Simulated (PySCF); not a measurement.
Gas-phase reaction: GeH2F2 + H2 → GeH2 + 2 HF

Computed with PySCF and rigid-rotor harmonic-oscillator thermochemistry at 1 bar. † marks an energy on the PBE0/def2-TZVP geometry and frequencies. MP2 freezes the core. All species are closed-shell singlets. Ge: all electrons, no relativistic terms. GeH2F2, GeH2: computed as isolated molecules; such fragments, hydroxides, amides, oligomers or adducts are transient or little studied in the gas. MP2 isn't extrapolated to the basis-set limit.

PBE0/def2-QZVP† gives ΔH°(298 K) = 270 kJ.

Task: What do PBE0/def2-SVP†, MP2/def2-SVP†, BLYP/def2-TZVP† give?

Result: PBE0/def2-SVP†: 296 kJ; MP2/def2-SVP†: 307 kJ; BLYP/def2-TZVP†: 268 kJ. For scale, ΔH°(298 K) is 270 kJ at this level, 284 kJ at ωB97M-V/def2-TZVP†, and runs from 268 to 336 kJ over the 20 levels computed.
